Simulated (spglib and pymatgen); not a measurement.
```cif
data_Ge4Ho4Ir4
_chemical_formula_sum 'Ho4 Ge4 Ir4'
_space_group_name_H-M_alt 'Pnma'
_space_group_IT_number 62
_space_group_name_Hall '-P 2ac 2n'
_cell_length_a 6.83115
_cell_length_b 4.27356
_cell_length_c 7.56357
_cell_angle_alpha 90.000
_cell_angle_beta 90.000
_cell_angle_gamma 90.000
loop_
_atom_site_label
_atom_site_type_symbol
_atom_site_symmetry_multiplicity
_atom_site_Wyckoff_symbol
_atom_site_fract_x
_atom_site_fract_y
_atom_site_fract_z
_atom_site_occupancy
Ho1 Ho 4 c 0.00430 0.25000 0.30765 1
Ge1 Ge 4 c 0.20823 0.75000 0.11096 1
Ir1 Ir 4 c 0.15969 0.25000 0.93500 1
```

**Question.** What layers does a cut along (110) meet, and what is the surface unit cell?

**Answer.** Surface mesh 7.564 Å × 8.058 Å, angle 90.0°, area 60.95 Å². The stacking repeats (up to a lateral shift) every 3.623 Å. Layers (atoms within 0.1 Å grouped), per mesh:

| layer | height (Å) | atoms | gap to next (Å) |
|---|---|---|---|
| 1 | 0.02 | Ho2 | 0.58 |
| 2 | 0.59 | Ir | 0.18 |
| 3 | 0.77 | Ge | 0.30 |
| 4 | 1.07 | Ge | 0.18 |
| 5 | 1.25 | Ir | 0.58 |
| 6 | 1.83 | Ho2 | 0.58 |
| 7 | 2.41 | Ir | 0.18 |
| 8 | 2.58 | Ge | 0.30 |
| 9 | 2.88 | Ge | 0.18 |
| 10 | 3.06 | Ir | 0.58 |

Coordinates from mp-21073 of the Materials Project (computed, not measured). Analysis: spglib and pymatgen, 0.01 Å.
